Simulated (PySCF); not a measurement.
Gas-phase reaction: 3 GeHCl₃ = GeH₃Cl + 2 GeCl₂ + 4 Cl

Method: PySCF energies (xtb for GFN2) plus ideal-gas RRHO corrections (1 bar). † marks an energy on the PBE0/def2-TZVP geometry and frequencies; other levels use their own. MP2 freezes the core. Open shells (unrestricted): Cl (multiplicity 2, electronic degeneracy 6); the rest are closed-shell singlets. GFN2 has no spin-polarisation term. Spin-orbit splitting is ignored; it lowers the true energy and changes the entropy of Cl. Ge: all electrons, no relativistic terms. MP2 isn't extrapolated to the basis-set limit; its ΔH°(298 K) is 1181.6 kJ in def2-SVP and 1274.3 kJ in def2-TZVPP. The harmonic model lacks anharmonicity and excited electronic states, which grow with temperature; levels with a mode under 35 cm⁻¹ are left out.

| level | ΔE electronic, kJ | ΔH°(298 K), kJ | ΔS°(298 K), J/K | ΔG°(1800 K), kJ |
|---|---|---|---|---|
| GFN2-xTB | 1025 | 1022 | 519 | 114 |
| HF/def2-TZVP† | 906 | 895 | 539 | -58 |
| M06-2X/def2-TZVP† | 1252 | 1241 | 539 | 287 |
| MP2/def2-SVP† | 1193 | 1182 | 539 | 228 |
| PBE/def2-SVP | 1185 | 1175 | 535 | 231 |
| PBE0/def2-SVP† | 1190 | 1179 | 539 | 226 |
| ωB97M-V/def2-TZVP† | 1208 | 1197 | 539 | 243 |
ΔH° is lowest at HF/def2-TZVP† and highest at M06-2X/def2-TZVP†. No reference value is set beside these.
